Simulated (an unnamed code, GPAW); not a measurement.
# Cutoff, mesh and smearing for 1T-VSSe under 2H-NbOSe, AA

Wanted: a convergence study on the slab 1T-VSSe under 2H-NbOSe, AA.

Method: unnamed-code plane waves; layer without images along its normal, relaxation of atoms and in-plane cell, with D3(BJ) dispersion, in the first sound run; inputs show where later runs differ, in GPAW 26.7.0 and the unnamed code.

This is a report of a sequence of runs, with most program output left out.

## Step 1: The starting structure

The cell holds 6 atoms: 2 Se, 1 V, 1 S, 1 Nb and 1 O. Its edges and angles: a = 3.230 Å, b = 3.230 Å, c = 23.475 Å, α = 90.0°, β = 90.0°, γ = 120.0°. Regions: layer 1: 1T-VSSe, 3 atoms (1 Se, 1 V and 1 S); layer 2: 2H-NbOSe, 3 atoms (1 Se, 1 Nb and 1 O). Vacuum lies along c.

As a file:

```cif
data_structure
_symmetry_space_group_name_H-M 'P 1'
_symmetry_Int_Tables_number 1
_cell_length_a 3.2301
_cell_length_b 3.2301
_cell_length_c 23.4754
_cell_angle_alpha 90.000
_cell_angle_beta 90.000
_cell_angle_gamma 120.000
_cell_volume 212.12
loop_
_atom_site_label
_atom_site_type_symbol
_atom_site_fract_x
_atom_site_fract_y
_atom_site_fract_z
_atom_site_occupancy
Se1 Se 0.66667 0.33333 0.29818 1
V2 V 0.00000 0.00000 0.37467 1
S3 S 0.33333 0.66667 0.44157 1
Se4 Se 0.33333 0.66667 0.57150 1
Nb5 Nb 0.00000 0.00000 0.65490 1
O6 O 0.33333 0.66667 0.70182 1
```

## Step 2: Relaxing the atoms

Forces are removed first; all later runs use this geometry.

Contents of input.yaml:

```yaml
crystal:
  lattice:
    - [3.230116, 0.0, 0.0]
    - [-1.615058, 2.7973625132, 0.0]
    - [0.0, 0.0, 23.4753798629]
  atoms:
    - { symbol: Se, position: [0.6666666667, 0.3333333333, 0.2981847383] }
    - { symbol: V, position: [0.0, 0.0, 0.3746662223], spin: 1.0 }
    - { symbol: S, position: [0.3333333333, 0.6666666667, 0.4415729522] }
    - { symbol: Se, position: [0.3333333333, 0.6666666667, 0.5714963024] }
    - { symbol: Nb, position: [0.0, 0.0, 0.6548969103] }
    - { symbol: O, position: [0.3333333333, 0.6666666667, 0.7018152617] }
  periodic: [true, true, false]
magnetization:
  spin_polarized: true
kpoints:
  mp_grid: { grid: [12, 12, 1] }
hamiltonian:
  xc: pbe
  dispersion: d3bj
scf:
  occupations: { method: fermi_dirac, width: 0.05 }
relax:
  f_tol: 0.01
  max_steps: 90
  cell: {}
```

Launch:

```bash
dft run input.yaml --threads 2 --pin off --max-ram 4096MiB --backend cpu --events-out ev --progress --plain --runs-dir out
```

Run time: 4.3 min. Hardware: 2 threads of Intel Xeon Platinum 8559C (Emerald Rapids), shared host; peak memory 1.2 GiB; 8.1 min of CPU time.

Step by step:

| step | energy less that of the first step (eV) | largest force component (eV/Å) | volume (Å³) |
| --- | --- | --- | --- |
| 1 | 0.0000 | 2.3776 | 386.29 |
| 2 | -0.5396 | 1.4450 | 383.73 |
| 3 | -0.6093 | 0.3250 | 381.64 |
| 4 | -0.6255 | 0.1072 | 378.95 |
| 5 | -0.6264 | 0.0346 | 379.68 |
| 6 | -0.6264 | 0.0024 | 379.74 |
| 7* | -0.6251 | 0.0024 | 379.74 |

Relaxation steps marked * repeat the geometry before them on a plane-wave basis chosen anew for their cell, so energy and pressure can jump there.

Forces are held to the 6 operations that the run works with; a distortion that breaks them can't arise in this run.

| cell as run | before | after | change |
| --- | --- | --- | --- |
| a (Å) | 3.230 | 3.203 | -0.9 % |
| b (Å) | 3.230 | 3.203 | -0.9 % |

The atoms that moved most (Å, along periodic axes as changes of fractional coordinates times the final cell, across vacuum about the mean position):

| atom | dx | dy | dz | length |
| --- | --- | --- | --- | --- |
| S3 | 0.000 | 0.000 | -0.236 | 0.236 |
| Se4 | 0.000 | 0.000 | 0.203 | 0.203 |
| V2 | 0.000 | 0.000 | -0.076 | 0.076 |
| Nb5 | 0.000 | 0.000 | 0.068 | 0.068 |
| Se1 | 0.000 | 0.000 | 0.067 | 0.067 |
| O6 | 0.000 | 0.000 | -0.026 | 0.026 |

The relaxed structure:

```xyz
6
Lattice="3.2026 0.0000 0.0000 -1.6013 2.7736 0.0000 0.0000 0.0000 42.7508" Properties=species:S:1:pos:R:3
Se    1.6013    0.9245    7.0669
V     0.0000    0.0000    8.7196
S     0.0000    1.8490   10.1306
Se    0.0000    1.8490   13.6187
Nb    0.0000    0.0000   15.4421
O     0.0000    1.8490   16.4491
```

This step gave:

```
free energy            : -19878.5703 eV
smearing term TS       : 0.03735 eV
magnetization          : 1.094 μB
absolute magnetization : 1.230 μB
site moments           : -0.03103, 0.3794, -0.001633, 0.003002, 0.2427, 0.08255 μB
symmetry operations    : 6
```

Site moment by atom:

| atom | site moment (μB) |
| --- | --- |
| Se1 | -0.031 |
| V2 | 0.379 |
| S3 | -0.002 |
| Se4 | 0.003 |
| Nb5 | 0.243 |
| O6 | 0.083 |

The relaxation lowered the energy of the cell by 0.625 eV.

## Step 3: Plane waves, PBE

The work function is the vacuum plateau of the electrostatic potential less the Fermi level; a dipole layer lets the two faces have plateaus of their own.

This step: GPAW, PAW setups; slab in vacuum (GPAW 26.7.0).

The cell differs from the one that the last finished run ended in (c 42.751 → 23.382 Å).

Contents of run.py:

```python
import json
import numpy as np
from ase import Atoms
from gpaw import GPAW, PW

slab = Atoms(
    ['Se', 'V', 'S', 'Se', 'Nb', 'O'],
    positions=[
        [1.60132, 0.92452, 7.00000],
        [0.00000, -0.00000, 8.65264],
        [0.00000, 1.84904, 10.06366],
        [0.00000, 1.84904, 13.55173],
        [0.00000, -0.00000, 15.37521],
        [0.00000, 1.84904, 16.38214]],
    cell=[[3.20264, 0.0, 0.0], [-1.60132, 2.77357, -0.0], [0.0, -0.0, 23.3821]],
    pbc=[True, True, False],
    magmoms=[0.0, 1.0, 0.0, 0.0, 0.0, 0.0])

slab.calc = GPAW(mode=PW(500), xc='PBE', kpts={'size': (12, 12, 1), 'gamma': True},
                 occupations={'name': 'fermi-dirac', 'width': 0.05}, nbands='140%',
                 convergence={'density': 1e-05}, maxiter=200,
                 poissonsolver={'dipolelayer': 'xy'},
                 symmetry={'tolerance': 1e-3}, txt='slab.txt')
result = {}
energy = slab.get_potential_energy()
fermi = slab.calc.get_fermi_level()
v = slab.calc.get_electrostatic_potential().mean((0, 1)) - fermi
n = slab.calc.get_pseudo_density().mean((0, 1))
L = slab.cell[2, 2]
z = np.arange(len(v)) * L / len(v)
low, high = slab.positions[:, 2].min(), slab.positions[:, 2].max()
below, above = np.interp([low - 4.8, high + 4.8], z, v)
slopes = [np.interp(x, z, np.gradient(v, z)) for x in (low - 4.8, high + 4.8)]
eps = np.array([[slab.calc.get_eigenvalues(k, s) for k in range(len(slab.calc.get_ibz_k_points()))]
                for s in range(slab.calc.get_number_of_spins())]) - fermi
top, bottom = eps[eps < 0].max(), eps[eps > 0].min()
dipole = slab.get_dipole_moment()[2]
print(f'energy {energy:.4f} eV, Fermi level {fermi:.4f} eV, dipole {dipole:.5f} e A')
print(f'potential 4.8 A off the faces, from the Fermi level: lower {below:.4f} eV, upper {above:.4f} eV')
print(f'slope of the potential there: lower {slopes[0]:.5f}, upper {slopes[1]:.5f} eV/A')
print(f'nearest levels on the mesh: {top:.4f} and {bottom:.4f} eV')
print('magnetic moment', round(slab.get_magnetic_moment(), 3))
result.update(energy=energy, fermi=fermi, dipole=dipole, below=below, above=above, slopes=slopes, edges=[top, bottom],
              z=z.tolist(), v=v.tolist(), n=n.tolist(), positions=slab.positions.tolist(),
              forces=slab.get_forces(apply_constraint=False).tolist(), moments=slab.get_magnetic_moments().tolist())
json.dump(result, open('result.json', 'w'))
```

Launch:

```bash
OMP_NUM_THREADS=1 OPENBLAS_NUM_THREADS=2 python run.py
```

Numbers from this step:

| Quantity | Value |
| --- | --- |
| dipole along the normal | -0.03825 e·Å |
| levels nearest the Fermi level on the mesh | -0.001295, 3.74e-4 eV from the Fermi level |
| upper work function | 5.670 eV |
| lower work function | 4.888 eV |
| site moments | -0.02846, 0.4513, -0.004278, 0.001313, -0.002206, 5.46e-4 μB |
| sum of the site moments | 0.4183 μB |

The electrostatic potential energy of an electron (without an applied field's), less the Fermi level, planar mean oscillates, so the rows of the table below give means over windows of 1 Å about each position, cut where the curve ends. Its maxima inside the range that stand out by 2 % of the span (Å: eV): 7.9: -4.46, 9.4: -6.25, 11.7: 4.78, 14.4: -4.03, 16.1: -11.1. Its minima: 7.0: -22.2, 8.7: -14.7, 10.0: -18.5, 13.6: -21.8, 15.3: -22.5, 16.3: -11.9.

The electrostatic potential energy of an electron (without an applied field's), less the Fermi level, planar mean by z; means over each step:

z (Å), electrostatic potential energy of an electron (without an applied field's), less the Fermi level, planar mean (eV) and a bar from the least value:
```
        0        5.0 #############################
        1        4.9 #############################
        2        4.9 #############################
        3        4.9 #############################
        4        4.9 #############################
        5        4.7 #############################
        6        0.9 #######################
        7      -16.1 
        8       -7.4 ############
        9      -10.5 ########
       10      -13.2 ####
       11        1.6 ########################
       12        4.3 ############################
       13       -7.1 ############
       14      -11.4 ######
       15      -14.7 ##
       16      -13.7 ###
       17        1.2 ########################
       18        5.5 ##############################
       19        5.7 ##############################
       20        5.7 ##############################
       21        5.7 ##############################
       22        5.7 ##############################
       23        5.6 ##############################
```

The pseudo valence density, planar mean oscillates, so the rows of the table below give means over windows of 2.24 Å about each position, cut where the curve ends. Its maxima inside the range that stand out by 2 % of the span (Å: e/Å³): 6.5: 0.400, 7.5: 0.471, 8.6: 1.67, 13.1: 0.398, 14.0: 0.475, 15.3: 1.36, 16.3: 0.896. Its minima: 6.9: 0.236, 7.9: 0.391, 11.8: 0.0260, 13.5: 0.237, 14.4: 0.391, 15.9: 0.828.

The pseudo valence density, planar mean by z; means over each step:

z (Å), pseudo valence density, planar mean (e/Å³) and a bar:
```
     1.12       0.00 
     3.36       0.00 
     5.60       0.12 #####
     7.84       0.71 ##############################
    10.08       0.42 ##################
    12.32       0.15 ######
    14.56       0.66 ############################
    16.80       0.46 ###################
    19.04       0.00 
    21.28       0.00
```

Site moment by atom:

| atom | site moment (μB) |
| --- | --- |
| Se1 | -0.028 |
| V2 | 0.451 |
| S3 | -0.004 |
| Se4 | 0.001 |
| Nb5 | -0.002 |
| O6 | 0.001 |

Force by atom:

| atom | x (eV/Å) | y (eV/Å) | z (eV/Å) | size |
| --- | --- | --- | --- | --- |
| Se1 | 0.000 | 0.000 | -0.204 | 0.204 |
| V2 | 0.000 | 0.000 | -0.065 | 0.065 |
| S3 | 0.000 | 0.000 | 0.105 | 0.105 |
| Se4 | 0.000 | 0.000 | 0.099 | 0.099 |
| Nb5 | 0.000 | 0.000 | 0.244 | 0.244 |
| O6 | 0.000 | 0.000 | -0.133 | 0.133 |

The potential is flat to 6.3e-4 eV/Å where it is read, so the vacuum is wide enough. The geometry is the other program's minimum (found with a dispersion term); here the largest force on a free atom is 0.24 eV/Å.

## Step 4: Cutoff 200

The cutoff limits how sharply the smooth valence waves can vary, which tells mostly near the atoms.

Edit run.py of step 3 so:

```diff
@@ -18,3 +18,3 @@
 
-slab.calc = GPAW(mode=PW(500), xc='PBE', kpts={'size': (12, 12, 1), 'gamma': True},
+slab.calc = GPAW(mode=PW(200), xc='PBE', kpts={'size': (12, 12, 1), 'gamma': True},
                  occupations={'name': 'fermi-dirac', 'width': 0.05}, nbands='140%',
```

The run finished. A setting was moved off its sound value on purpose, so it serves as a test and not as the result.

The fault put into the input: a cutoff under that of the base run: the energy of the cell lies 24 eV from the base value (ecut = 200).

Side by side:

| quantity | this run | sound run | difference |
| --- | --- | --- | --- |
| dipole along the normal (e·Å) | -0.013735 | -0.038252 | 0.0245 |
| upper work function (eV) | 5.1175 | 5.6701 | -0.553 |
| lower work function (eV) | 4.9450 | 4.8876 | 0.0574 |
| sum of the site moments (μB) | 0.36890 | 0.41825 | -0.0494 |

One result that differs is the sum of the site moments, 0.369 μB against 0.418 μB.

## Step 5: Cutoff 300

Edit run.py of step 4 so:

```diff
@@ -18,3 +18,3 @@
 
-slab.calc = GPAW(mode=PW(200), xc='PBE', kpts={'size': (12, 12, 1), 'gamma': True},
+slab.calc = GPAW(mode=PW(300), xc='PBE', kpts={'size': (12, 12, 1), 'gamma': True},
                  occupations={'name': 'fermi-dirac', 'width': 0.05}, nbands='140%',
```

The run stopped without converging, so none of its numbers is a property of the system.

## Step 6: Cutoff 700: ecut = 700

Edit run.py of step 5 so:

```diff
@@ -18,3 +18,3 @@
 
-slab.calc = GPAW(mode=PW(300), xc='PBE', kpts={'size': (12, 12, 1), 'gamma': True},
+slab.calc = GPAW(mode=PW(700), xc='PBE', kpts={'size': (12, 12, 1), 'gamma': True},
                  occupations={'name': 'fermi-dirac', 'width': 0.05}, nbands='140%',
```

Numbers from this step:

| Item | Value |
| --- | --- |
| dipole along the normal | -0.03877 e·Å |
| levels nearest the Fermi level on the mesh | -0.001340, 7.05e-5 eV from the Fermi level |
| upper work function | 5.674 eV |
| site moments | -0.02849, 0.4518, -0.004291, 0.001318, -0.002064, 5.67e-4 μB |
| sum of the site moments | 0.4188 μB |

Electrostatic potential energy of an electron (without an applied field's), less the Fermi level, planar mean against z:

z (Å), electrostatic potential energy of an electron (without an applied field's), less the Fermi level, planar mean (eV) and a bar from the least value:
```
      0.0        5.3 ##############################
      0.5        4.9 #############################
      1.0        4.9 #############################
      1.5        4.9 #############################
      2.0        4.9 #############################
      2.5        4.9 #############################
      3.0        4.9 #############################
      3.5        4.9 #############################
      4.0        4.9 #############################
      4.5        4.9 #############################
      5.0        4.7 #############################
      5.5        4.2 ############################
      6.0        2.0 ##########################
      6.5       -7.1 ################
      7.0      -22.1 
      7.5       -8.8 ##############
      8.0       -5.3 ##################
      8.5      -13.7 #########
      9.0      -10.5 #############
      9.5       -6.9 ################
     10.0      -18.3 ####
     10.5       -6.2 #################
     11.0        2.7 ###########################
     11.5        4.6 #############################
     12.0        4.6 #############################
     12.5        2.7 ###########################
     13.0       -5.2 ##################
     13.5      -21.4 #
     14.0       -9.7 #############
     14.5       -4.5 ###################
     15.0      -15.4 #######
     15.5      -21.6 #
     16.0      -11.5 ###########
     16.5       -8.8 ##############
     17.0        2.9 ###########################
     17.5        5.2 ##############################
     18.0        5.6 ##############################
     18.5        5.7 ##############################
     19.0        5.7 ##############################
     19.5        5.7 ##############################
     20.0        5.7 ##############################
     20.5        5.7 ##############################
     21.0        5.7 ##############################
     21.5        5.7 ##############################
     22.0        5.7 ##############################
     22.5        5.7 ##############################
     23.0        5.6 ##############################
```

The pseudo valence density, planar mean oscillates, so the rows of the table below give means over windows of 1 Å about each position, cut where the curve ends. Its maxima inside the range that stand out by 2 % of the span (Å: e/Å³): 6.7: 0.402, 7.5: 0.472, 8.6: 1.67, 13.2: 0.407, 14.0: 0.476, 15.4: 1.37, 16.2: 0.889. Its minima: 7.0: 0.220, 7.8: 0.396, 11.7: 0.0267, 13.5: 0.232, 14.5: 0.388, 15.9: 0.822.

The pseudo valence density, planar mean by z; means over each step:

| z (Å) | pseudo valence density, planar mean (e/Å³) |
| --- | --- |
| 3 | 2.8e-5 |
| 4 | 5.2e-4 |
| 5 | 0.0104 |
| 6 | 0.166 |
| 7 | 0.353 |
| 8 | 0.642 |
| 9 | 1.03 |
| 10 | 0.441 |
| 11 | 0.169 |
| 12 | 0.0484 |
| 13 | 0.289 |
| 14 | 0.389 |
| 15 | 0.852 |
| 16 | 0.932 |
| 17 | 0.301 |
| 18 | 0.00918 |
| 19 | 2.6e-4 |
| 20 | 8.9e-6 |

Force by atom:

| atom | x (eV/Å) | y (eV/Å) | z (eV/Å) | size |
| --- | --- | --- | --- | --- |
| Se1 | 0.000 | 0.000 | -0.204 | 0.204 |
| V2 | 0.000 | 0.000 | -0.065 | 0.065 |
| S3 | 0.000 | 0.000 | 0.105 | 0.105 |
| Se4 | 0.000 | 0.000 | 0.102 | 0.102 |
| Nb5 | 0.000 | 0.000 | 0.256 | 0.256 |
| O6 | 0.000 | 0.000 | -0.192 | 0.192 |

The upper face's work function is 5.674 eV, against 5.670 eV in the first plane-wave PBE run at this geometry.

## Step 7: K mesh 4×4

The mesh in the plane samples the bands: a metal's Fermi level needs it dense, and band edges must lie on it.

Edit run.py of step 6 so:

```diff
@@ -18,3 +18,3 @@
 
-slab.calc = GPAW(mode=PW(700), xc='PBE', kpts={'size': (12, 12, 1), 'gamma': True},
+slab.calc = GPAW(mode=PW(500), xc='PBE', kpts={'size': (4, 4, 1), 'gamma': True},
                  occupations={'name': 'fermi-dirac', 'width': 0.05}, nbands='140%',
```

The run finished with changed settings (kpts = [4, 4]); it serves as a test.

The two runs compared:

| quantity | this run | sound run | difference |
| --- | --- | --- | --- |
| dipole along the normal (e·Å) | -0.036638 | -0.038252 | 0.00161 |
| upper work function (eV) | 5.6116 | 5.6701 | -0.0585 |
| lower work function (eV) | 4.8619 | 4.8876 | -0.0257 |
| sum of the site moments (μB) | 0.084083 | 0.41825 | -0.334 |

The two runs differ clearly in the sum of the site moments: 0.0841 μB against 0.418 μB.

## Step 8: K mesh 7×7

Edit run.py of step 7 so:

```diff
@@ -18,3 +18,3 @@
 
-slab.calc = GPAW(mode=PW(500), xc='PBE', kpts={'size': (4, 4, 1), 'gamma': True},
+slab.calc = GPAW(mode=PW(500), xc='PBE', kpts={'size': (7, 7, 1), 'gamma': True},
                  occupations={'name': 'fermi-dirac', 'width': 0.05}, nbands='140%',
```

The run finished with changed settings (kpts = [7, 7]); it serves as a test.

The two runs compared:

| quantity | this run | sound run | difference |
| --- | --- | --- | --- |
| dipole along the normal (e·Å) | -0.036431 | -0.038252 | 0.00182 |
| upper work function (eV) | 5.6799 | 5.6701 | 0.00984 |
| lower work function (eV) | 4.9345 | 4.8876 | 0.0469 |
| sum of the site moments (μB) | 0.52809 | 0.41825 | 0.110 |

One result that differs is the sum of the site moments, 0.528 μB against 0.418 μB.

## Step 9: K mesh 18×18: kpts = [18, 18]

Edit run.py of step 8 so:

```diff
@@ -18,3 +18,3 @@
 
-slab.calc = GPAW(mode=PW(500), xc='PBE', kpts={'size': (7, 7, 1), 'gamma': True},
+slab.calc = GPAW(mode=PW(500), xc='PBE', kpts={'size': (18, 18, 1), 'gamma': True},
                  occupations={'name': 'fermi-dirac', 'width': 0.05}, nbands='140%',
```

Numbers from this step:

```
dipole along the normal                    : -0.03876 e·Å
levels nearest the Fermi level on the mesh : -0.004598, 0.007719 eV from the Fermi level
upper work function                        : 5.673 eV
lower work function                        : 4.880 eV
site moments                               : -0.02855, 0.4953, -0.003293, 0.001327, -0.002544, 5.07e-4 μB
sum of the site moments                    : 0.4628 μB
```

The upper face's work function is 5.673 eV, against 5.670 eV in the first plane-wave PBE run at this geometry.

(Part 1 of 2 ends here.)

[Logs are printed without paths, hosts, clocks, repeated set-up lines and the standing remarks that a program may print on its own settings, such as how far it seeks lower states.]

[Hosts, paths, dates, database ids (printed as entryN), source tags and the programs' standing remarks are cut or masked in the printed files.]
